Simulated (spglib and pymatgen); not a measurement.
Simulated powder pattern, Cu Kα, λ = 1.54184 Å (kinematic, ideal powder, no thermal factors, no anomalous dispersion; the 14 strongest lines at most, above 1 %, up to 2θ = 90°):

| 2θ (°) | I/Imax (%) |
|---|---|
| 22.11 | 66 |
| 36.50 | 7.0 |
| 43.09 | 100 |
| 45.11 | 73 |
| 52.58 | 22 |
| 57.72 | 13 |
| 65.70 | 2.3 |
| 70.25 | 28 |
| 77.57 | 27 |
| 81.85 | 8.8 |

Q: To which candidate does the pattern belong?
A. MgSe, Fm-3m (No. 225), a = b = c = 5.4675 Å, α = β = γ = 90.00°
B. MgCu2, Fd-3m, origin choice 1 (No. 227), a = b = c = 6.9623 Å, α = β = γ = 90.00°
C. MgTe, F-43m (No. 216), a = b = c = 6.4640 Å, α = β = γ = 90.00°
D. CuI, P4/nmm, origin choice 1 (No. 129), a = b = 4.0902 Å, c = 6.5515 Å, α = β = γ = 90.00°

A: B, MgCu2, Fd-3m, origin choice 1 (No. 227), a = b = c = 6.9623 Å, α = β = γ = 90.00°

Other candidates: MgTe, DFT-relaxed, Materials Project mp-13033; CuI, DFT-relaxed, Materials Project mp-22863; MgSe, DFT-relaxed, Materials Project mp-10760.

Structure: Materials Project mp-1038, relaxed with DFT. By spglib and pymatgen, symprec 0.01 Å.
